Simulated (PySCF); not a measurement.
Gas-phase reaction: 4 PO + H₂O₂ ⇌ 2 HPO₃ + 2 P

Method: PySCF energies plus ideal-gas RRHO corrections (1 bar). † marks an energy on the PBE0/def2-TZVP geometry and frequencies. CCSD(T) freezes the core. Open shells (unrestricted): PO (multiplicity 2), P (multiplicity 4); the rest are closed-shell singlets. Spin-orbit splitting is ignored; it lowers the true energy and changes the entropy of PO. HPO₃: computed as isolated molecules; such fragments, hydroxides, amides, oligomers or adducts are transient or little studied in the gas. CCSD(T) isn't extrapolated to the basis-set limit.

```json
[
 {"level": "CCSD(T)/def2-TZVPP†", "ΔH°(298 K), kJ": "-542"},
 {"level": "HF/def2-TZVP†", "ΔH°(298 K), kJ": "?"},
 {"level": "PBE/def2-TZVP†", "ΔH°(298 K), kJ": "-458"},
 {"level": "PBE0/def2-SVP†", "ΔH°(298 K), kJ": "-484"},
 {"level": "LDA/def2-TZVP†", "ΔH°(298 K), kJ": "?"}
]
```

Q: Fill in the missing entries.

A: 
- HF/def2-TZVP†, ΔH°(298 K), kJ: -710
- LDA/def2-TZVP†, ΔH°(298 K), kJ: -520
